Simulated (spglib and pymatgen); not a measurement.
A powder of Rb₂TlGaF₆ is cubic.

Simulated powder pattern, Cu Kα, λ = 1.54184 Å (kinematic, ideal powder, no thermal factors, no anomalous dispersion; the 18 strongest lines at most, above 1 %, up to 2θ = 90°):

```csv
2θ (°),I/Imax (%)
16.71,11
19.32,14
27.45,100
32.31,14
39.21,33
42.89,10
44.06,5.4
48.53,40
51.68,4.1
56.65,20
59.50,3.6
60.44,2.6
64.08,21
66.74,2.1
71.06,6.4
77.76,23
80.23,4.2
84.30,3.0
```

**Question.** Assign Miller indices and find the cell.

**Answer.** With 1/d² = (h² + k² + l²)/a², the values of sin²θ stand in the ratios 3 : 4 : 8 : 11 : 16 : 19 : 20 : 24 : 27 : 32 : 35 : 36 : 40 : 43 : 48 : 56 : 59 : 64. Centring F, a = 9.191 Å, b = 9.191 Å, c = 9.191 Å, α = 90.00°, β = 90.00°, γ = 90.00°. Lines: 16.71° (111), 19.32° (200), 27.45° (220), 32.31° (311), 39.21° (400), 42.89° (331), 44.06° (420), 48.53° (422), 51.68° (333)+(511), 56.65° (440), 59.50° (531), 60.44° (442)+(600), 64.08° (620), 66.74° (533), 71.06° (444), 77.76° (642), 80.23° (731)+(553), 84.30° (800). The structure behind the pattern has space group Fm-3m (No. 225); the lines alone need not fix it.

Structure: Materials Project mp-989565, relaxed with DFT. Analysis: spglib and pymatgen, 0.01 Å.
